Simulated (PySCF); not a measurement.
Gas-phase reaction: 3 InCH₃ + 2 H ⇌ 3 InH + C₃H₈

Energies from PySCF (xtb for GFN2), thermal terms from the rigid-rotor harmonic-oscillator model, ideal gas at 1 bar. † marks an energy on the PBE0/def2-TZVP geometry and frequencies; other levels use their own. CCSD(T) freezes the core. Open shells (unrestricted): H (multiplicity 2); the rest are closed-shell singlets. GFN2 has no spin-polarisation term. In: scalar-relativistic def2 core potential, no spin-orbit coupling. InCH₃, InH: computed as isolated molecules; such fragments, hydroxides, amides, oligomers or adducts are transient or little studied in the gas. CCSD(T) isn't extrapolated to the basis-set limit.

```tsv
level	ΔH°(298 K), kJ
CCSD(T)/def2-SVP†	?
CCSD(T)/def2-TZVPP†	-398
GFN2-xTB	?
HF/def2-TZVP†	?
M06-2X/def2-TZVP†	-391
PBE/def2-TZVP†	-385
PBE0/def2-TZVP	?
r2SCAN/def2-TZVP†	-395
LDA/def2-TZVP†	-431
```

**Question.** What belongs in the gaps?

**Answer.** 
- CCSD(T)/def2-SVP†, ΔH°(298 K), kJ: -427
- GFN2-xTB, ΔH°(298 K), kJ: -706
- HF/def2-TZVP†, ΔH°(298 K), kJ: -356
- PBE0/def2-TZVP, ΔH°(298 K), kJ: -397
